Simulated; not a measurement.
Species: disilene, Si2H4 (charge 0, singlet). SMILES: [SiH2]=[SiH2]
Structure (B3LYP-D3(BJ)/def2-TZVP minimum search):
```
Si
H 1 1.4783
H 1 1.4783 2 112.59
Si 1 2.1589 2 119.22 3 -147.00
H 4 1.4783 1 119.22 2 180.00
H 4 1.4783 5 112.59 1 -147.00
```
Charge 0, spin multiplicity 1.

Wanted: vertical ionisation energy (to the doublet state of charge +1; each state is the SCF solution reached for its spin; for the singlet the Hartree-Fock reference is unstable and T1 is 0.018), in eV. Valence correlation only, unless marked. UHF or UKS for open shells. No spin-orbit coupling. Non-relativistic. CBS(X,Y): correlation extrapolated as X^-3; Hartree-Fock from the larger set. The bracket is a focal-point correction in the basis named.

```csv
level,program,vertical ionisation energy (eV)
wB97X-V/def2-TZVPD,unnamed code,8.03
SCS-MP2/aug-cc-pV(D+d)Z,unnamed code,8.02
SCS-MP2/def2-TZVPPD,unnamed code,8.10
"RI-MP2/CBS(aug-cc-pV(T+d)Z,aug-cc-pV(Q+d)Z)+[CCSD(T)-MP2]/aug-cc-pV(T+d)Z",unnamed code,___
```

Task: Some entries are withheld; supply them.

Result: 
- RI-MP2/CBS(aug-cc-pV(T+d)Z,aug-cc-pV(Q+d)Z)+[CCSD(T)-MP2]/aug-cc-pV(T+d)Z, vertical ionisation energy (eV): 8.34
